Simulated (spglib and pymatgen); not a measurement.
The cell below is in an arbitrary setting: basis, origin, orientation and order of atoms are not standard.

```cif
data_Ho4O14Pb4
_chemical_formula_sum 'Ho4 O14 Pb4'
_space_group_name_H-M_alt 'P 1'
_space_group_IT_number 1
_cell_length_a 13.01792
_cell_length_b 7.51591
_cell_length_c 13.01793
_cell_angle_alpha 30.000
_cell_angle_beta 146.443
_cell_angle_gamma 150.000
loop_
_space_group_symop_operation_xyz
  'x, y, z'
loop_
_atom_site_label
_atom_site_type_symbol
_atom_site_fract_x
_atom_site_fract_y
_atom_site_fract_z
_atom_site_occupancy
Ho1 Ho 0.40587 0.99415 0.60340 1
Ho2 Ho 0.40587 0.49415 0.60340 1
Ho3 Ho 0.40587 0.49415 0.10340 1
Ho4 Ho 0.90587 0.49415 0.60340 1
O1 O 0.25507 0.39495 0.20260 1
O2 O 0.53087 0.11915 0.47840 1
O3 O 0.00507 0.59335 0.45260 1
O4 O 0.55667 0.14495 0.00420 1
O5 O 0.00507 0.14495 0.45260 1
O6 O 0.55667 0.69655 0.45260 1
O7 O 0.55667 0.59335 0.00420 1
O8 O 0.80667 0.94655 0.20260 1
O9 O 0.80667 0.84335 0.75420 1
O10 O 0.25507 0.29175 0.75420 1
O11 O 0.25507 0.84335 0.20260 1
O12 O 0.00507 0.04175 0.00420 1
O13 O 0.80667 0.39495 0.75420 1
O14 O 0.28087 0.86915 0.72840 1
Pb1 Pb 0.40587 0.99415 0.10340 1
Pb2 Pb 0.90587 0.99415 0.60340 1
Pb3 Pb 0.90587 0.49415 0.10340 1
Pb4 Pb 0.90587 0.99415 0.10340 1
```

**Question.** What is the symmetry of this crystal? Give space group, standard cell and sites.

**Answer.** Cubic, point group m-3m, Pearson symbol cF88; the primitive cell holds 22 atoms. Sites, in one of the equivalent choices of origin:

Space group Fd-3m, origin choice 1 (No. 227); a = 10.629 Å, b = 10.629 Å, c = 10.629 Å, α = 90.00°, β = 90.00°, γ = 90.00°

```
atom  site  symmetry       x       y       z
----  ----  --------  ------  ------  ------
Ho     16d      .-3m  0.6250  0.6250  0.6250
Pb     16c      .-3m  0.1250  0.1250  0.1250
O      48f      2.mm  0.0000  0.0000  0.2242
O       8b      -43m  0.5000  0.5000  0.5000
```

Coordinates from mp-1178175 of the Materials Project (computed, not measured). Worked out with spglib and pymatgen to 0.01 Å.
